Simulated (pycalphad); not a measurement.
All values are pycalphad results on the COST 507 light-alloy database (1999) (1 atm), not direct measurements. The database dates from 1999; later assessments differ in places, in temperatures and in the compounds included. Phase fractions are per mole of atoms.

Task: Give the equilibrium state of Mg-19.91Al-1.724Cu (wt.%) at 402 °C.

Result: HCP_A3, fraction 0.740, with 11.0 Al, <0.01 Cu wt.%; ALMG_GAMMA, fraction 0.187, with 42.8 Al, no Cu wt.%; TAU, fraction 0.074, with 44.5 Al, 20.1 Cu wt.%.

Task: Give the equilibrium state of Mg-19.91Al-1.724Cu (wt.%) at 427 °C.

Result: HCP_A3, fraction 0.619, with 12.0 Al, <0.01 Cu wt.%; LIQUID, fraction 0.381, with 32.2 Al, 4.4 Cu wt.%.

Database names, with the compositions (at.%) that they take in these runs: ALMG_GAMMA: Mg 59 Al 40; TAU: Al 48-50 Mg 40-43 Cu 9. HCP_A3 is hcp. An entry "none" or "no" means that the model of the phase leaves that element out.
